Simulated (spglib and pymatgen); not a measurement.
Space group Amm2 (No. 38); a = 4.2237 Å, b = 4.2671 Å, c = 15.8125 Å, α = 90.00°, β = 90.00°, γ = 90.00°

```
atom  site  symmetry       x       y       z
----  ----  --------  ------  ------  ------
Sm      2a       mm2  0.0000  0.0000  0.8968
Sm      2b       mm2  0.5000  0.5000  0.6006
Fe      2a       mm2  0.0000  0.0000  0.6956
Ge      2a       mm2  0.0000  0.0000  0.5483
Ge      2b       mm2  0.5000  0.5000  0.9418
Ge      2a       mm2  0.0000  0.0000  0.2571
Ge      2b       mm2  0.5000  0.5000  0.2537
```

In the conventional cell, repeated periodically, the Ge atom at (0.5000, 0.5000, 0.9418) of the first cell is replaced by Sc; no atom relaxes.

Problem. Which space group has the crystal after this change?

Solution. Orthorhombic, point group mm2 (order 4, from 4), Pearson symbol oP14. Sites in one of the equivalent settings:

Space group Pmm2 (No. 25); a = 4.2237 Å, b = 4.2671 Å, c = 15.8125 Å, α = β = γ = 90.00°

```json
[
 {"atom": "Sm", "site": "1b", "symmetry": "mm2", "x": "0.0000", "y": "0.5000", "z": "0.3968"},
 {"atom": "Sm", "site": "1c", "symmetry": "mm2", "x": "0.5000", "y": "0.0000", "z": "0.1006"},
 {"atom": "Fe", "site": "1b", "symmetry": "mm2", "x": "0.0000", "y": "0.5000", "z": "0.1956"},
 {"atom": "Ge", "site": "1b", "symmetry": "mm2", "x": "0.0000", "y": "0.5000", "z": "0.0483"},
 {"atom": "Ge", "site": "1c", "symmetry": "mm2", "x": "0.5000", "y": "0.0000", "z": "0.4418"},
 {"atom": "Ge", "site": "1a", "symmetry": "mm2", "x": "0.0000", "y": "0.0000", "z": "0.2571"},
 {"atom": "Ge", "site": "1d", "symmetry": "mm2", "x": "0.5000", "y": "0.5000", "z": "0.2537"},
 {"atom": "Sm", "site": "1a", "symmetry": "mm2", "x": "0.0000", "y": "0.0000", "z": "0.8968"},
 {"atom": "Sm", "site": "1d", "symmetry": "mm2", "x": "0.5000", "y": "0.5000", "z": "0.6006"},
 {"atom": "Fe", "site": "1a", "symmetry": "mm2", "x": "0.0000", "y": "0.0000", "z": "0.6956"},
 {"atom": "Ge", "site": "1a", "symmetry": "mm2", "x": "0.0000", "y": "0.0000", "z": "0.5483"},
 {"atom": "Sc", "site": "1d", "symmetry": "mm2", "x": "0.5000", "y": "0.5000", "z": "0.9418"},
 {"atom": "Ge", "site": "1b", "symmetry": "mm2", "x": "0.0000", "y": "0.5000", "z": "0.7571"},
 {"atom": "Ge", "site": "1c", "symmetry": "mm2", "x": "0.5000", "y": "0.0000", "z": "0.7537"}
]
```

Structure: Materials Project mp-1219389, relaxed with DFT. (spglib and pymatgen; tolerance 0.01 Å.)
